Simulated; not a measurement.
Input (B3LYP/def2-TZVPD):

Input for the program:
```yaml
crystal:
  periodic: [false, false, false]
  atoms:
    - {symbol: Si, position_ang: [0.21200961, -0.21047600, -0.80242930]}
    - {symbol: Br, position_ang: [-0.34404896, 0.34156021, 1.30218135]}
    - {symbol: O, position_ang: [0.93396683, 1.05655018, -1.51651770]}
    - {symbol: O, position_ang: [-1.13003906, -0.60899833, -1.62497724]}
    - {symbol: O, position_ang: [1.23063898, -1.47463484, -0.77420802]}
    - {symbol: H, position_ang: [0.48314151, 1.90490365, -1.51695326]}
    - {symbol: H, position_ang: [-1.71200626, -1.28125784, -1.26120726]}
    - {symbol: H, position_ang: [2.02590970, -1.41492518, -0.23855282]}
basis:
  gaussian:
    orbitals: def2-TZVPD
hamiltonian:
  xc: {name: B3LYP}
total_charge: 1
magnetization: {spin_polarized: true, initial_magnetization: 1}
```

Output:

```
Functional definition: B3LYP
integrals: 0.23 GiB planned
1450 factors; their error is unknown
mean field: 2.61 GiB planned
mean field evaluation 1: about -84085.7156 eV, gradient 9.1e1 eV
mean field evaluation 2: about -83900.8568 eV, gradient 2.1e2 eV
mean field evaluation 4: about -84106.2508 eV, gradient 3.4e1 eV
mean field evaluation 8: about -84113.0528 eV, gradient 1.6e0 eV
mean field evaluation 16: about -84113.3281 eV, gradient 3.7e-2 eV
mean field evaluation 32: about -84113.3281 eV, gradient 2.0e-5 eV
mean field evaluation 64: about -84113.3281 eV, gradient 1.9e-2 eV
mean field evaluation 96: about -84113.3024 eV, gradient 4.2e-1 eV
mean field -84113.32810798 eV, -3091.1077939067 hartree, gradient 4.3e-6 eV, S^2 0.754104; 8 other end points of the search recorded, 0 dependent functions left out
reference -84113.32839449 eV, -3091.1078044356 hartree; 38, 37 occupied and 209, 210 virtual orbitals, 1450 factors
Total energy: -84113.32839449 eV, -3091.1078044356 hartree
```

This state (charge 1, doublet) is run at the relaxed geometry of the species with charge 0 and multiplicity 1.
